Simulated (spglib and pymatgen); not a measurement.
# CdPt3 in Pm-3m

Space group Pm-3m (No. 221); a = b = c = 4.0107 Å, α = β = γ = 90.00°

```tsv
atom	site	symmetry	x	y	z
Cd	1a	m-3m	0.0000	0.0000	0.0000
Pt	3c	4/mm.m	0.0000	0.5000	0.5000
```

In a 2×2×2 supercell of the conventional cell, repeated periodically, the Cd atom at (0.0000, 0.0000, 0.0000) of the first cell is removed; no atom relaxes.

### Question
Which space group has the crystal after this change?

### Answer
Cubic, point group m-3m (order 48, from 48), Pearson symbol cP31. Geometry alone; nothing is said of energy. Sites in one of the equivalent settings:

Space group Pm-3m (No. 221); a = 8.0215 Å, b = 8.0215 Å, c = 8.0215 Å, α = 90.00°, β = 90.00°, γ = 90.00°

```json
[
 {"atom": "Cd", "site": "3d", "symmetry": "4/mm.m", "x": "0.0000", "y": "0.0000", "z": "0.5000"},
 {"atom": "Cd", "site": "3c", "symmetry": "4/mm.m", "x": "0.0000", "y": "0.5000", "z": "0.5000"},
 {"atom": "Cd", "site": "1b", "symmetry": "m-3m", "x": "0.5000", "y": "0.5000", "z": "0.5000"},
 {"atom": "Pt", "site": "12i", "symmetry": "m.m2", "x": "0.0000", "y": "0.2500", "z": "0.2500"},
 {"atom": "Pt", "site": "12j", "symmetry": "m.m2", "x": "0.2500", "y": "0.2500", "z": "0.5000"}
]
```

Coordinates from mp-866022 of the Materials Project (computed, not measured). Worked out with spglib and pymatgen to 0.01 Å.
